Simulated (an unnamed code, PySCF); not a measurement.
Reaction (SMILES): C[C](C)(C)[GeH2-] → [CH2-][Ge]([CH3])([CH3])[CH3]
Geometries: B3LYP-D3(BJ)/def2-TZVP minima from the unnamed code, one conformer each, not searched for the lowest. Frequencies are from the unnamed code or PySCF.

Quantity: isomerisation energy (enthalpy at 298 K, with B3LYP-D3(BJ) rigid-rotor harmonic-oscillator terms), in eV. Correlated levels leave the core frozen unless marked. No spin-orbit coupling. Frozen are the shells of the preceding noble gas and the d and f shells that filled before the atom's block. No relativistic terms. Anions need diffuse functions: aug- sets have them; def2-D sets add few; the other sets have none. CBS marks a two-point X^-3 extrapolation of the correlation energy; Hartree-Fock from the larger set. The bracket is a focal-point correction in the basis named.

```
level                                                          program  isomerisation energy (eV)
-------------------------------------------------------------  -------  -------------------------
PBE0/def2-QZVPP                                                unnamed                       0.62
CAM-B3LYP/def2-TZVPD                                           unnamed                       0.62
B2GP-PLYP/def2-TZVPD                                           unnamed                       0.53
B2PLYP/def2-TZVPD                                              unnamed                 (withheld)
RI-MP2/CBS(aug-cc-pVTZ,aug-cc-pVQZ)+[CCSD(T)-MP2]/aug-cc-pVTZ  unnamed                 (withheld)
```

Task: Fill in the missing entries.

Result: 
- B2PLYP/def2-TZVPD, isomerisation energy (eV): 0.52
- RI-MP2/CBS(aug-cc-pVTZ,aug-cc-pVQZ)+[CCSD(T)-MP2]/aug-cc-pVTZ, isomerisation energy (eV): 0.47
